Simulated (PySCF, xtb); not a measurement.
C2H5BFNO, SMILES NB1OC[C@@H]1F. Atoms are numbered in the order given.

```xyz
11

N      2.0757    -0.1842    -0.2136
B      0.6940    -0.3227    -0.1152
O     -0.1330    -1.1463    -0.8619
C     -1.3192    -0.5602    -0.2586
C     -0.5125     0.3120     0.7282
F     -0.7431     1.6751     0.6353
H      2.6038     0.4596     0.3602
H      2.6261    -0.6842    -0.9023
H     -1.9687    -1.3377     0.1769
H     -1.8883     0.0424    -0.9853
H     -0.6312     0.0071     1.7814
```

Coordinates come from a B3LYP-D3(BJ)/def2-SVP optimisation. The structure was generated by enumeration; whether it is a known compound was not checked. The values are those of a single conformer.

Level of theory: C-PCM-PBE0/def2-SVP run with PySCF 2.14.0.

The values are the electrostatic part of the solvation free energy, E(continuum) − E(gas) at the gas-phase geometry, in a cavity of scaled van der Waals radii (PySCF's table); cavitation and dispersion terms are not included. In vacuum the orbital gap is 8.73 eV. The dipole moment in vacuum is 1.72 D.

| solvent | ε | ΔG(elec) (kcal/mol) | dipole (D) | gap (eV) |
|---|---|---|---|---|
| water | 78.36 | -6.3 | 2.05 | 8.67 |
| chlorobenzene | 5.70 | … | … | … |
| 1-octanol | 9.86 | -5.7 | 2.01 | 8.68 |

### Question
What belongs in the gaps? (Estimate from the structure and the level; the computed values follow.)

### Answer

- chlorobenzene, ΔG(elec) (kcal/mol): -5.2
- chlorobenzene, dipole (D): 1.98
- chlorobenzene, gap (eV): 8.68

For comparison, GFN2-xTB/ALPB(water) (xtb, at the GFN2-xTB geometry, all terms of that model) gives -6.2 kcal/mol.
